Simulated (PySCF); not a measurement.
Gas-phase reaction: 2 TaCl4NH2 + O ⇌ 2 TaCl3NH + Cl2 + H2O

Energies from PySCF, thermal terms from the rigid-rotor harmonic-oscillator model, ideal gas at 1 bar. † marks an energy on the PBE0/def2-TZVP geometry and frequencies. CCSD(T) freezes the core. Open shells (unrestricted): O (multiplicity 3, electronic degeneracy 9); the rest are closed-shell singlets. Spin-orbit splitting is ignored; it lowers the true energy and changes the entropy of O. Ta: scalar-relativistic def2 core potential, no spin-orbit coupling. TaCl4NH2, TaCl3NH: computed as isolated molecules; such fragments, hydroxides, amides, oligomers or adducts are transient or little studied in the gas. CCSD(T) isn't extrapolated to the basis-set limit. The harmonic model lacks anharmonicity and excited electronic states, which grow with temperature; levels with a mode under 35 cm⁻¹ are left out. Soft modes under 120 cm⁻¹ make the harmonic entropy rough for TaCl4NH2, TaCl3NH.

ΔH° and ΔS° at 298 K: BLYP/def2-TZVP† -120 kJ, 162 J/K; CCSD(T)/def2-SVP† -15 kJ, 162 J/K; HF/def2-TZVP† 151 kJ, 162 J/K; M06-2X/def2-TZVP† -53 kJ, 162 J/K.

**Question.** With the heat capacities included, give log10 K (1 bar) at 500, 600, 800, 1600, 2500 K from BLYP/def2-TZVP†, CCSD(T)/def2-SVP†, HF/def2-TZVP†, M06-2X/def2-TZVP†.

**Answer.** 
```csv
T (K),BLYP/def2-TZVP†,CCSD(T)/def2-SVP†,HF/def2-TZVP†,M06-2X/def2-TZVP†
500,21.0,9.9,-7.4,13.9
600,18.8,9.6,-4.8,12.9
800,16.0,9.1,-1.7,11.6
1600,11.5,8.1,2.7,9.3
2500,9.6,7.4,4.0,8.2
```
